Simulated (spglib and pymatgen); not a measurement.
Simulated powder pattern, Fe Kα, λ = 1.93735 Å (kinematic, ideal powder, no thermal factors, no anomalous dispersion; the 14 strongest lines at most, above 1 %, up to 2θ = 90°):

```json
[
 {"2θ (°)": "44.32", "I/Imax (%)": "63"},
 {"2θ (°)": "51.64", "I/Imax (%)": "100"},
 {"2θ (°)": "76.05", "I/Imax (%)": "58"}
]
```

Q: Which structure gives this pattern?
A. MnAu, P4/mmm (No. 123), a = b = 3.1887 Å, c = 3.3099 Å, α = β = γ = 90.00°
B. TiO2, Pbca (No. 61), a = 5.1491 Å, b = 9.1942 Å, c = 5.4591 Å, α = β = γ = 90.00°
C. MnO, Fm-3m (No. 225), a = b = c = 4.4478 Å, α = β = γ = 90.00°
D. SnO2, Pbcn (No. 60), a = 4.7267 Å, b = 5.7633 Å, c = 15.9262 Å, α = β = γ = 90.00°

A: C, MnO, Fm-3m (No. 225), a = b = c = 4.4478 Å, α = β = γ = 90.00°

Other candidates: TiO2, DFT-relaxed, Materials Project mp-1840; SnO2, DFT-relaxed, Materials Project mp-555487; MnAu, DFT-relaxed, Materials Project mp-12675.

The structure is the DFT-relaxed one (GGA, GGA+U or r2SCAN) of Materials Project entry mp-19006. By spglib and pymatgen, symprec 0.01 Å.
